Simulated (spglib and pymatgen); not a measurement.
An unreduced description of a crystal follows.

```yaml
crystal:
  lattice:
    - [2.63166, 11.14369, -1.05393]
    - [-6.72802, 1.61547, 0.28130]
    - [2.51156, -12.09098, 3.88038]
  atoms:
    - { symbol: B, position: [0.46710, 0.44793, 0.60592] }
    - { symbol: B, position: [0.34923, 0.44793, 0.26641] }
    - { symbol: B, position: [0.80058, 0.44793, 0.87894] }
    - { symbol: B, position: [0.91845, 0.44793, 0.21845] }
    - { symbol: B, position: [0.19914, 0.44793, 0.85436] }
    - { symbol: B, position: [0.30127, 0.44793, 0.71845] }
    - { symbol: B, position: [0.23715, 0.44793, 0.53099] }
    - { symbol: B, position: [0.66003, 0.44793, 0.45387] }
    - { symbol: B, position: [0.60765, 0.44793, 0.03099] }
    - { symbol: B, position: [0.29240, 0.44793, 0.35436] }
    - { symbol: B, position: [0.74012, 0.44793, 0.37894] }
    - { symbol: B, position: [0.06854, 0.44793, 0.63050] }
    - { symbol: B, position: [0.97528, 0.44793, 0.13050] }
    - { symbol: B, position: [0.96641, 0.44793, 0.76641] }
    - { symbol: B, position: [0.52756, 0.44793, 0.10592] }
    - { symbol: B, position: [0.03053, 0.44793, 0.95387] }
    - { symbol: Dy, position: [0.11248, 0.94793, 0.37107] }
    - { symbol: Dy, position: [0.15520, 0.94793, 0.11379] }
    - { symbol: Dy, position: [0.85520, 0.94793, 0.61379] }
    - { symbol: Dy, position: [0.41248, 0.94793, 0.87107] }
    - { symbol: Ru, position: [0.86650, 0.94793, 0.38258] }
    - { symbol: Ru, position: [0.68148, 0.94793, 0.88258] }
    - { symbol: Ru, position: [0.40118, 0.94793, 0.10228] }
    - { symbol: Ru, position: [0.58620, 0.94793, 0.60228] }
```

Task: Find the space group, the conventional cell and the occupied Wyckoff positions.

Result: Orthorhombic, point group mmm, Pearson symbol oP24; the primitive cell holds 24 atoms. Sites, in one of the equivalent choices of origin:

Space group Pbam (No. 55); a = 5.9447 Å, b = 11.4986 Å, c = 3.5519 Å, α = 90.00°, β = 90.00°, γ = 90.00°

| atom | site | symmetry | x | y | z |
|---|---|---|---|---|---|
| Dy | 4g | ..m | 0.3714 | 0.1500 | 0.0000 |
| B | 4h | ..m | 0.0240 | 0.1914 | 0.5000 |
| B | 4h | ..m | 0.2114 | 0.3148 | 0.5000 |
| B | 4h | ..m | 0.1365 | 0.4698 | 0.5000 |
| B | 4h | ..m | 0.1119 | 0.0466 | 0.5000 |
| Ru | 4g | ..m | 0.3599 | 0.4075 | 0.0000 |

The structure is the DFT-relaxed one (GGA, GGA+U or r2SCAN) of Materials Project entry mp-984836. (spglib and pymatgen; tolerance 0.01 Å.)
